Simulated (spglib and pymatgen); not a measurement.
Space group Immm (No. 71); a = 4.5592 Å, b = 6.1879 Å, c = 17.8445 Å, α = β = γ = 90.00°

```tsv
atom	site	symmetry	x	y	z
Cs	4j	mm2	0.0000	0.5000	0.1411
B	4j	mm2	0.5000	0.0000	0.0675
S	4j	mm2	0.5000	0.0000	0.1647
S	4h	m2m	0.5000	0.2299	0.0000
```

**Question.** Compute the powder pattern for Cu Kα radiation (λ = 1.54184 Å).

**Answer.** Simulated powder pattern, Cu Kα, λ = 1.54184 Å (kinematic, ideal powder, no thermal factors, no anomalous dispersion; the 30 strongest lines at most, above 1 %, up to 2θ = 90°):

| 2θ (°) | I/Imax (%) | hkl |
|---|---|---|
| 15.15 | 22 | (011) |
| 19.90 | 27 | (004) |
| 20.71 | 34 | (013) |
| 24.25 | 100 | (110) |
| 24.60 | 42 | (103) |
| 28.86 | 20 | (020) |
| 30.05 | 16 | (006) |
| 30.58 | 8.3 | (022) |
| 31.56 | 58 | (114) |
| 31.84 | 9.9 | (105) |
| 35.30 | 34 | (024) |
| 35.42 | 19 | (121) |
| 38.18 | 12 | (017) |
| 38.98 | 19 | (116) |
| 39.53 | 17 | (200) |
| 44.64 | 6.7 | (204) |
| 45.04 | 9.3 | (213) |
| 48.44 | 12 | (130) |
| 49.68 | 8.3 | (220) |
| 50.44 | 7.8 | (206)+(028) |
| 50.53 | 18 | (127) |
| 52.86 | 16 | (134) |
| 54.03 | 19 | (224) |
| 56.13 | 7.9 | (217) |
| 57.42 | 9.2 | (1 1 10) |
| 59.83 | 6.5 | (0 2 10) |
| 60.58 | 6.5 | (1 0 11) |
| 62.98 | 6.2 | (310) |
| 66.76 | 6.3 | (314) |
| 74.11 | 6.9 | (2 2 10) |

Structure: Materials Project mp-1228848, relaxed with DFT. By spglib and pymatgen, symprec 0.01 Å.
